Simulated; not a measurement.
Input and output of a self-consistent single point for VBi (F-43m, 2 atoms in the cell) (unnamed code).

Level of theory: PBEsol, default PAW files made with PBE (plane waves; the unnamed code).

```yaml
crystal:
  lattice:
    - [0.00000, 3.30092, 3.30092]
    - [3.30092, 0.00000, 3.30092]
    - [3.30092, 3.30092, 0.00000]
  atoms:
    - { symbol: Bi, position: [0.25000, 0.25000, 0.25000] }
    - { symbol: V, position: [0.00000, 0.00000, 0.00000], spin: 2.0 }
```
(The spins are starting values, not results.)

Reference input (self-consistent single point, DFT, PBEsol, plane waves, default PAW files made with PBE): kpoints.mp_grid.grid = 11 11 11; hamiltonian.xc = pbesol; hamiltonian.pseudopotentials = {kind: paw} (the program's default PAW files); magnetization.spin_polarized = true; scf.occupations.method = fermi_dirac; scf.occupations.width = 0.05 eV. This run's input differs from it in these lines:

Input for the unnamed code:
```diff
@@ -9,3 +9,3 @@
 kpoints:
-  mp_grid: { grid: [11, 11, 11] }
+  mp_grid: { grid: [14, 14, 14] }
 hamiltonian:
@@ -16,3 +16,3 @@
 scf:
-  occupations: { method: fermi_dirac, width: 0.05 }
+  occupations: { method: fermi_dirac, width: 0.3 }
 output:
```

Output, abridged:

```
SCF iter   1: F=—  HF=-15125.227623 eV  |F-HF|=—  |Δ(HF+E_count)|=         —  Δρ=1.47e-2 (↑1.13e-2 ↓1.47e-2)  dr2=3.21e-1  dr2_m=4.50e-2  M=2.021 μB ∫|m|=2.361 μB  β_m=0.30  ethr=1.14e-3  ⟨swp⟩=1.0  Hψ=22929  notcnv=0
Mixer restart at iter 1: flushing history
all-band conjugate gradients solve this SCF's bands
preconditioner: auto → Kerker (q_TF=auto, 2.331 Å⁻¹)
spin=Collinear: Kerker preconditioning applied to the charge; magnetization (m = ρ↑ − ρ↓) channel mixes plain (no charge-response kernel on spin).
   [... lines left out ...]
iter 13 met the thresholds in force, and the SCF goes on: an eigenvalue changes by 0.76 meV, over its tolerance of 0.50 meV (output.eigenvalues, Limitations)
SCF iter  13: F=-15125.417223 eV  HF=-15125.417223 eV  |F-HF|=1.86e-8  |Δ(HF+E_count)|=   1.62e-9  Δρ=3.44e-6 (↑3.44e-6 ↓1.14e-6)  dr2=2.26e-8  dr2_m=1.06e-9  M=2.163 μB ∫|m|=2.701 μB  β_m=1.00  ethr=2.37e-10  ⟨swp⟩=3.1  Hψ=14014  notcnv=0
SCF iter  14: F=-15125.417223 eV  HF=-15125.417223 eV  |F-HF|=1.36e-9  |Δ(HF+E_count)|=   1.56e-9  Δρ=9.80e-7 (↑9.80e-7 ↓3.16e-7)  dr2=1.64e-9  dr2_m=8.44e-11  M=2.163 μB ∫|m|=2.701 μB  ethr=8.07e-11  ⟨swp⟩=1.9  Hψ=10141  notcnv=0
SCF 1 converged in 14 iterations: F = -15125.417223 eV  dr2 = 1.64e-9
an eigenvalue changed by more than its tolerance at an iteration that met the thresholds in force, so the SCF went on 1 time …
Magnetization: 2.1628 μB (15.0814 up, 12.9186 down)
Absolute magnetization: 2.7068 μB (∫|ρ↑−ρ↓|, with the PAW one-centre terms)
Spin contamination: 0.1366 ħ² per cell (⟨S²⟩ above its minimum at these occupations)
Per-site moments (μB) at R_I (Å): [(-0.1474732124388827, 1.1792053803068245), (2.186761063224179, 1.1792053803068245)]
Free energy (F): -15125.417223 eV
Internal energy: -15124.625535 eV  (E = F + TS)
E sigma→0 (E₀):  -15125.021379 eV
Entropy (-TS):   -0.791688 eV (-395.844 meV/atom)
Fermi energy:    6.279795 eV
--- Forces (eV/Å), atoms counted from 1 ---
  atom   1  Bi    -0.00000000     0.00000000    -0.00000000
  atom   2  V      0.00000000    -0.00000000    -0.00000000
--- Stress (GPa, compression-positive) ---
       -4.989111      -0.000000       0.000000
       -0.000000      -4.989111      -0.000000
        0.000000      -0.000000      -4.989111
  P = ⅓ Tr σ = -4.9891 GPa (-49.891 kbar)
  The stress holds the Pulay correction. Without it, at fixed plane waves, as pw.x and ABINIT print it: P = -5.0080 GPa
```

The run converged in 14 iterations. Against the reference run the free energy drops by 200 meV/atom, the pressure goes from -5.81 to -4.99 GPa and the size of the net moment goes from 1.00 to 1.08 μB/atom.

The starting cell was generated: these elements placed on a structure prototype, without a prior relaxation; it need not be a known phase or ordering of this composition. Its lattice was rescaled by a random factor within 2.5 % of one. With one magnetic atom in the cell only a parallel order is possible. With a pressure of about -5 GPa the cell is away from its equilibrium volume at this level. The unnamed code's pressure includes its estimate of the finite-basis (Pulay) stress.
